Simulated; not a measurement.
## Step by step: energy of one form of C over another

This concerns the energy of one form of C over another. The value is E(A) − E(B), in meV per atom.

A: C (I4₁32), 4 atoms in the cell; this is a structure built by hand that this text hasn't matched to a measured one.
```
CELL_PARAMETERS angstrom
     -2.05524     2.05524     2.05524
      2.05524    -2.05524     2.05524
      2.05524     2.05524    -2.05524
ATOMIC_POSITIONS crystal
  C  0.50000 0.00000 0.25000
  C  0.25000 0.25000 0.25000
  C  0.00000 0.25000 0.50000
  C  0.25000 0.50000 0.00000
```

B: C (graphite, P6₃/mmc), 4 atoms in the cell. Conventional cell: a = b = 2.465 Å, c = 6.742 Å, α = β = 90.00°, γ = 120.00°.

Setting: static, neutral cells (PAW) whose structures rest at the PBE+D3(BJ) level. The program runs with its default PAW set. Other levels take these structures. The lattices are those relaxed with PBE+D3(BJ), so at other levels the solids can be strained, which adds to the spread. A dispersion term (D3(BJ), or D4 for r2SCAN) was computed beside these levels and is taken off wherever the name lacks it. No phonons were computed, so the higher form may be unstable once its symmetry is let go.

Total energies of the cells in eV, at zero smearing width. They compare only within one column; the weights balance every element.

```csv
cell,atoms,weight,r2SCAN,LDA
A: C (I4₁32),4,+1,-1001.11978,-966.74537
B: C (graphite),4,−1,-1006.66207,-971.91362
```

r2SCAN: (-1001.11978) − (-1006.66207) = 5.542 eV; dividing by 4 atoms gives 1386 meV/atom.

LDA: (-966.74537) − (-971.91362) = 5.168 eV; dividing by 4 atoms gives 1292 meV/atom.

What follows from the r2SCAN value: Against the thermal energy at 300 K, k_BT = 25.9 meV, the difference of 1385.6 meV per atom is 53 k_BT. To turn the order at 1000 K, where k_BT = 86.2 meV, the higher one would need 16 k_B per atom more entropy.
